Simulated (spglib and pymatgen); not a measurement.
Space group F-43m (No. 216); a = b = c = 14.2046 Å, α = β = γ = 90.00°

```tsv
atom	site	symmetry	x	y	z
Pr	24g	2.mm	0.0613	0.2500	0.2500
Pr	24f	2.mm	0.0000	0.0000	0.1883
Pr	16e	.3m	0.6562	0.6562	0.6562
Mg	16e	.3m	0.0780	0.4220	0.0780
Ru	16e	.3m	0.8627	0.8627	0.8627
```

### Question
List the strongest reflections for Fe Kα radiation (λ = 1.93735 Å).

### Answer
Simulated powder pattern, Fe Kα, λ = 1.93735 Å (kinematic, ideal powder, no thermal factors, no anomalous dispersion; the 30 strongest lines at most, above 1 %, up to 2θ = 90°):

```json
[
 {"2θ (°)": "13.57", "I/Imax (%)": "29", "hkl": "(111)"},
 {"2θ (°)": "15.68", "I/Imax (%)": "7.3", "hkl": "(200)"},
 {"2θ (°)": "22.24", "I/Imax (%)": "1.9", "hkl": "(220)"},
 {"2θ (°)": "26.14", "I/Imax (%)": "3.7", "hkl": "(311)"},
 {"2θ (°)": "31.66", "I/Imax (%)": "2.7", "hkl": "(400)"},
 {"2θ (°)": "34.59", "I/Imax (%)": "46", "hkl": "(331)"},
 {"2θ (°)": "35.51", "I/Imax (%)": "3.2", "hkl": "(420)"},
 {"2θ (°)": "39.03", "I/Imax (%)": "59", "hkl": "(422)"},
 {"2θ (°)": "41.51", "I/Imax (%)": "100", "hkl": "(511)+(333)"},
 {"2θ (°)": "45.38", "I/Imax (%)": "37", "hkl": "(440)"},
 {"2θ (°)": "47.59", "I/Imax (%)": "7.9", "hkl": "(531)"},
 {"2θ (°)": "48.31", "I/Imax (%)": "5.5", "hkl": "(600)+(442)"},
 {"2θ (°)": "51.10", "I/Imax (%)": "2.2", "hkl": "(620)"},
 {"2θ (°)": "53.13", "I/Imax (%)": "6.8", "hkl": "(533)"},
 {"2θ (°)": "56.39", "I/Imax (%)": "2.8", "hkl": "(444)"},
 {"2θ (°)": "58.29", "I/Imax (%)": "11", "hkl": "(551)+(711)"},
 {"2θ (°)": "58.91", "I/Imax (%)": "5.6", "hkl": "(640)"},
 {"2θ (°)": "63.18", "I/Imax (%)": "11", "hkl": "(553)+(731)"},
 {"2θ (°)": "66.13", "I/Imax (%)": "2.7", "hkl": "(800)"},
 {"2θ (°)": "67.86", "I/Imax (%)": "15", "hkl": "(733)"},
 {"2θ (°)": "68.44", "I/Imax (%)": "2.6", "hkl": "(644)+(820)"},
 {"2θ (°)": "70.71", "I/Imax (%)": "52", "hkl": "(822)+(660)"},
 {"2θ (°)": "72.40", "I/Imax (%)": "14", "hkl": "(555)+(751)"},
 {"2θ (°)": "76.82", "I/Imax (%)": "2.7", "hkl": "(911)+(753)"},
 {"2θ (°)": "81.16", "I/Imax (%)": "5.0", "hkl": "(931)"},
 {"2θ (°)": "83.85", "I/Imax (%)": "1.4", "hkl": "(844)"},
 {"2θ (°)": "85.46", "I/Imax (%)": "12", "hkl": "(933)+(755)"},
 {"2θ (°)": "85.99", "I/Imax (%)": "1.7", "hkl": "(10 0 0)+(860)"},
 {"2θ (°)": "88.13", "I/Imax (%)": "10", "hkl": "(10 2 0)+(862)"},
 {"2θ (°)": "89.73", "I/Imax (%)": "14", "hkl": "(951)+(773)"}
]
```

Coordinates from mp-605873 of the Materials Project (computed, not measured). (spglib and pymatgen; tolerance 0.01 Å.)
